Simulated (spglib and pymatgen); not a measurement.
Total pair distribution g(r) of the ideal crystal, all pairs weighted alike, broadened by a Gaussian of σ = 0.08 Å:

| r (Å) | g(r) |
|---|---|
| 1.7 | 0.00 |
| 1.8 | 0.09 |
| 1.9 | 0.68 |
| 2.0 | 2.02 |
| 2.1 | 2.94 |
| 2.2 | 2.01 |
| 2.3 | 0.93 |
| 2.4 | 0.64 |
| 2.5 | 0.99 |
| 2.6 | 0.57 |
| 2.7 | 0.60 |
| 2.8 | 1.59 |
| 2.9 | 2.22 |
| 3.0 | 1.56 |
| 3.1 | 0.74 |
| 3.2 | 0.45 |
| 3.3 | 0.21 |
| 3.4 | 0.32 |
| 3.5 | 0.52 |
| 3.6 | 0.50 |
| 3.7 | 0.32 |
| 3.8 | 0.45 |
| 3.9 | 1.01 |
| 4.0 | 1.28 |
| 4.1 | 1.24 |
| 4.2 | 1.12 |
| 4.3 | 1.27 |
| 4.4 | 1.37 |
| 4.5 | 1.79 |
| 4.6 | 1.97 |
| 4.7 | 1.58 |
| 4.8 | 0.97 |
| 4.9 | 0.70 |
| 5.0 | 0.97 |
| 5.1 | 0.99 |
| 5.2 | 0.66 |
| 5.3 | 0.63 |
| 5.4 | 0.49 |
| 5.5 | 0.43 |
| 5.6 | 0.79 |
| 5.7 | 1.52 |
| 5.8 | 1.47 |
| 5.9 | 0.99 |
| 6.0 | 1.00 |

Q: Which structure gives this pair distribution?
(A) K2NaVF6, Fm-3m (No. 225), a = b = c = 8.4760 Å, α = β = γ = 90.00°
(B) NaV(OF)2, P2₁ (No. 4), a = 6.5629 Å, b = 3.5755 Å, c = 7.3216 Å, α = γ = 90.00°, β = 110.05°
(C) NaHf2VF11, C2/m (No. 12), a = 9.2492 Å, b = 6.8604 Å, c = 7.8175 Å, α = γ = 90.00°, β = 115.85°

A: C, NaHf2VF11, C2/m (No. 12), a = 9.2492 Å, b = 6.8604 Å, c = 7.8175 Å, α = γ = 90.00°, β = 115.85°

Other candidates: NaV(OF)2, DFT-relaxed, Materials Project mp-18953; K2NaVF6, DFT-relaxed, Materials Project mp-1080537.

Structure: Materials Project mp-554121, relaxed with DFT. (spglib and pymatgen; tolerance 0.01 Å.)
